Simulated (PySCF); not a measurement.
Gas-phase reaction: SiO(OH)2 + SiOF2 → 2 SiO + 2 HF + O2

Method: PySCF energies plus ideal-gas RRHO corrections (1 bar). † marks an energy on the PBE0/def2-TZVP geometry and frequencies; other levels use their own. 6-31G* has spherical d functions here. Open shells (unrestricted): O2 (multiplicity 3); the rest are closed-shell singlets. B3LYP is the form with VWN-RPA correlation. SiO(OH)2, SiOF2: computed as isolated molecules; such fragments, hydroxides, amides, oligomers or adducts are transient or little studied in the gas. The harmonic model lacks anharmonicity and excited electronic states, which grow with temperature; levels with a mode under 35 cm⁻¹ are left out. Internal rotation in SiO(OH)2 is treated as a harmonic vibration of one conformer, which makes the entropy rough.

ΔH° and ΔS° at 298 K: B3LYP/def2-TZVP† 922 kJ, 406 J/K; HF/6-31G* 881 kJ, 411 J/K; M06-2X/def2-TZVP† 996 kJ, 406 J/K; PBE/def2-SVP 859 kJ, 402 J/K.

Question: With the heat capacities included, give log10 K (1 bar) at 500, 600, 1200, 1600, 2000 K from B3LYP/def2-TZVP†, HF/6-31G*, M06-2X/def2-TZVP†, PBE/def2-SVP.

Answer: 
```tsv
T (K)	B3LYP/def2-TZVP†	HF/6-31G*	M06-2X/def2-TZVP†	PBE/def2-SVP
500	-75.0	-70.5	-82.8	-68.7
600	-59.0	-55.2	-65.5	-53.8
1200	-19.1	-17.0	-22.3	-16.7
1600	-9.3	-7.6	-11.7	-7.6
2000	-3.5	-2.0	-5.4	-2.2
```
